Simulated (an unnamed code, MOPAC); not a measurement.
Reaction (SMILES): C(Cl)[C]=C → [CH2]/C=C/Cl

Wanted: isomerisation energy (enthalpy at 298 K), in kcal/mol. Conventions: spin-orbit terms left out; dispersion terms only where a functional's name holds one; open shells spin-unrestricted; non-relativistic. First-principles rows: single points at B3LYP-D3(BJ) geometries (unnamed code), with unscaled harmonic terms from B3LYP/6-31G* (unnamed code) at its own minima. Semi-empirical rows: MOPAC heats of formation at their own minima for 298 K. A UHF reference is markedly spin-contaminated in at least one set, which strains HF and MP2.

| species | coefficient | E at HF/3-21G (unnamed code), Eh | E at wB97X-V/def2-TZVPD (unnamed code), Eh | H(298 K) - E, kcal/mol | heat of formation at AM1 (MOPAC), kcal/mol |
|---|---|---|---|---|---|
| C=[C]CCl | -1 | -572.50334 | -576.77392 | 39.81 | 39.23 |
| [CH2]/C=C/Cl | +1 | -572.53188 | -576.81225 | 39.84 | 18.06 |

 1 Eh = 627.5095 kcal/mol.

Task: Compute it at each level from the table.

Result: 
- HF/3-21G: the sum of coefficient times E is -0.02854 Eh, or -17.91 kcal/mol; the thermal terms add 0.03. Result: -17.9 kcal/mol.
- wB97X-V/def2-TZVPD: the sum of coefficient times E is -0.03833 Eh, or -24.05 kcal/mol; the thermal terms add 0.03. Result: -24.0 kcal/mol.
- AM1: the sum of coefficient times heat of formation is -21.17 kcal/mol; it needs no thermal term.
